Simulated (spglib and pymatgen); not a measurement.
```cif
data_Cs6F18Sn6
_chemical_formula_sum 'Cs6 Sn6 F18'
_space_group_name_H-M_alt 'R3c :H'
_space_group_IT_number 161
_space_group_name_Hall 'R 3 -2"c'
_cell_length_a 7.09557
_cell_length_b 7.09557
_cell_length_c 15.67380
_cell_angle_alpha 90.000
_cell_angle_beta 90.000
_cell_angle_gamma 120.000
loop_
_atom_site_label
_atom_site_type_symbol
_atom_site_symmetry_multiplicity
_atom_site_Wyckoff_symbol
_atom_site_fract_x
_atom_site_fract_y
_atom_site_fract_z
_atom_site_occupancy
Cs1 Cs 6 a 0.00000 0.00000 0.25372 1
Sn1 Sn 6 a 0.00000 0.00000 0.00491 1
F1 F 18 b 0.28446 0.41505 0.08995 1
```

### Question
How many optical modes are there at Γ, of which symmetry, and which show in IR and Raman spectra?

### Answer
Point group 3m, 10 atoms in the primitive cell, 30 modes. Γ = 5A1 + 5A2 + 10E. Acoustic: A1 + E. IR active: 4A1 + 9E. Raman active: 4A1 + 9E. Silent: 5A2. (Labels as in phonopy's character tables, standard setting.)

The structure is the DFT-relaxed one (GGA, GGA+U or r2SCAN) of Materials Project entry mp-998457. Worked out with spglib and pymatgen to 0.01 Å.
